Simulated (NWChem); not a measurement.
C4H4F2; SMILES C#CC(C)(F)F

```xyz
10

C     -0.0388     2.3567     0.0000
C     -0.0510     1.1484     0.0000
C     -0.0197    -0.3249     0.0000
C      1.3745    -0.9010     0.0000
F     -0.6934    -0.7803    -1.0885
F     -0.6934    -0.7803     1.0885
H     -0.0402     3.4319     0.0000
H      1.9179    -0.5721     0.8952
H      1.2942    -1.9968     0.0000
H      1.9179    -0.5721    -0.8952
```
Atoms are numbered in this order, from 1.

All runs: NWChem. Pople sets run with spherical d functions. Structure relaxed at the PBE0/def2-SVP level. Atomic charges in e: unrestrained fits to the electrostatic potential beside Mulliken populations; buried atoms are poorly determined by the fit.

For level Hartree-Fock/6-31G*:

| Item | Value |
|---|---|
| Mulliken C2 | -0.02 |
| ESP C3 | 1.02 |
| Mulliken C3 | 1.00 |
| Mulliken C4 | -0.57 |
| Mulliken F5 | -0.45 |

Question: Estimate the same quantities for level B3LYP/def2-SVP.

Answer: 
- Mulliken C2: 0.30
- ESP C3: 0.91
- Mulliken C3: 0.34
- Mulliken C4: 0.02
- Mulliken F5: -0.20
